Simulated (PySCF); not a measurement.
Series formyl-X, proton added: substituent effects on one reactive site. All species are isolated molecules in the gas phase. One relaxed conformer stands for each flexible species; it need not be the lowest. The site is fixed along the series; a substituent can offer a better one. Strings in code marks are SMILES.

The numbers are results of TPSSh-D3(BJ)/def2-TZVP (PySCF), not measurements. All candidates: charge +1, multiplicity 1. Excitations are Tamm–Dancoff values on a coarser integration grid. The basis has no diffuse functions, so Rydberg states are missing or too high.

```yaml
LUMO: -9.18 eV
S1 excitation (TDA): 3.96 eV
HOMO: -12.29 eV
```

Problem. Which member has these values?
(A) `[H]/[O+]=C\OC` (C–O–C–O torsion 0°)
(B) `[H]/[O+]=C/[S@@](C)=O` (O–S–C–O torsion 165°)
(C) `[H]/[O+]=C\C#CC`
(D) `[H]/[O+]=C\C=O` (O–C–C–O torsion 180°)

Solution. B, `[H]/[O+]=C/[S@@](C)=O` (O–S–C–O torsion 165°). The others give `[H]/[O+]=C\C=O` (O–C–C–O torsion 180°): -11.12 eV, 1.94 eV, -13.77 eV; `[H]/[O+]=C\C#CC`: -9.18 eV, 3.36 eV, -13.26 eV; `[H]/[O+]=C\OC` (C–O–C–O torsion 0°): -8.05 eV, 7.20 eV, -15.68 eV
